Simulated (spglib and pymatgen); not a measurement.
K₂NaCrF₆: cubic, a = 8.4312 Å, b = 8.4312 Å, c = 8.4312 Å, α = 90.00°, β = 90.00°, γ = 90.00°.

Question: Give the spacings of the planes (0 -1 3) and (103) and the angle between them.

Answer: d(0 -1 3) = 2.666 Å, d(103) = 2.666 Å, angle between normals 25.8°; both lie in the zone [-3 3 1].

Question: Compute d for (233) and (-2 3 3) and their interplanar angle.

Answer: d(233) = 1.798 Å, d(-2 3 3) = 1.798 Å, angle between normals 50.5°; both lie in the zone [0 -1 1].

Question: Compute d for (1 0 -1) and (311) and their interplanar angle.

Answer: d(1 0 -1) = 5.962 Å, d(311) = 2.542 Å, angle between normals 64.8°; both lie in the zone [1 -4 1].

Structure: Materials Project mp-554252, relaxed with DFT. By spglib and pymatgen, symprec 0.01 Å.
